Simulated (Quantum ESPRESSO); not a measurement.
Field gradients of K₂LiScF₆ from the PAW reconstruction of the field gradient on a scalar-relativistic PBE ground state (a modified build of Quantum ESPRESSO, JTH datasets). The input of pw.x:

```
&CONTROL
  calculation = 'scf'
  prefix = 'x'
  pseudo_dir = './pseudo'
  outdir = './out'
  tprnfor = .true.
/
&SYSTEM
  ibrav = 0
  nat = 10
  ntyp = 4
  ecutwfc = 45
  ecutrho = 180
  occupations = 'fixed'
  nbnd = 41
/
&ELECTRONS
  conv_thr = 1e-11
/
ATOMIC_SPECIES
K 39.098 K.GGA_PBE-JTH.UPF
Li 6.940 Li.GGA_PBE-JTH.UPF
Sc 44.956 Sc.GGA_PBE-JTH.UPF
F 18.998 F.GGA_PBE-JTH.UPF
CELL_PARAMETERS angstrom
    0.000000000000     4.144805000000     4.144805000000
    4.144805000000     0.000000000000     4.144805000000
    4.144805000000     4.144805000000     0.000000000000
ATOMIC_POSITIONS crystal
K      0.250000000000     0.250000000000     0.250000000000
K      0.750000000000     0.750000000000     0.750000000000
Li     0.500000000000     0.500000000000     0.500000000000
Sc     0.000000000000     0.000000000000     0.000000000000
F      0.240764682524     0.240764682524     0.759235317476
F      0.759235317476     0.759235317476     0.240764682524
F      0.759235317476     0.240764682524     0.240764682524
F      0.240764682524     0.759235317476     0.759235317476
F      0.240764682524     0.759235317476     0.240764682524
F      0.759235317476     0.240764682524     0.759235317476
K_POINTS automatic
5 5 5 0 0 0
```
The cell was made here from a computed Materials Project entry: F5 and its equivalents moved by 0.04 Å along (0.00, 0.00, -1.00), space group kept. The parent is K2LiScF6 in Fm-3m; whether this form has been observed was not checked. Stability against distortions was not tested. The run has no spin polarisation.

Vzz is the sum of three terms, each taken along its main axis: the smooth valence density, the ions (nucleus and frozen core) with the augmentation charges of all other spheres, and the all-electron minus smooth density in the atom's own sphere. The split hangs on the datasets.  Cores are frozen. Against all-electron runs on small test molecules, this scheme's |Vzz| missed by −6 to +4 % (−29 % in KF) on F.

| site | smooth valence density | ions and other spheres | own sphere | Vzz (a.u.) |
|---|---|---|---|---|
| F (atoms 5, 6, 7, 8, 9, 10) | -0.210 | 0.266 | ? | ? |

### Question
What belongs in the gaps?

### Answer

- F (atoms 5, 6, 7, 8, 9, 10), own sphere: 0.198
- F (atoms 5, 6, 7, 8, 9, 10), Vzz (a.u.): 0.254
